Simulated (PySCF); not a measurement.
Gas-phase reaction: GaNH2 + HCl ⇌ GaCl + NH3

Computed with PySCF and rigid-rotor harmonic-oscillator thermochemistry at 1 bar. † marks an energy on the PBE0/def2-TZVP geometry and frequencies; other levels use their own. CCSD(T) freezes the core. 6-31G* has spherical d functions here. All species are closed-shell singlets. B3LYP is the form with VWN-RPA correlation. Ga: all electrons, no relativistic terms. GaNH2: computed as isolated molecules; such fragments, hydroxides, amides, oligomers or adducts are transient or little studied in the gas. CCSD(T) isn't extrapolated to the basis-set limit; its ΔH°(298 K) is -108.2 kJ in def2-SVP and -109.7 kJ in def2-TZVPP. The harmonic model lacks anharmonicity and excited electronic states, which grow with temperature; levels with a mode under 35 cm⁻¹ are left out.

ΔH° and ΔS° at 298 K: B3LYP/6-31G* -129 kJ, -6 J/K; B3LYP/def2-TZVP† -121 kJ, -6 J/K; CCSD(T)/def2-SVP† -108 kJ, -6 J/K.

Problem. With the heat capacities included, give log10 K (1 bar) at 500, 600, 800, 1000, 1200 K from B3LYP/6-31G*, B3LYP/def2-TZVP†, CCSD(T)/def2-SVP†.

Solution. 
| T (K) | B3LYP/6-31G* | B3LYP/def2-TZVP† | CCSD(T)/def2-SVP† |
|---|---|---|---|
| 500 | 13.1 | 12.3 | 11.0 |
| 600 | 10.9 | 10.2 | 9.0 |
| 800 | 8.0 | 7.5 | 6.6 |
| 1000 | 6.2 | 5.8 | 5.1 |
| 1200 | 5.0 | 4.7 | 4.2 |
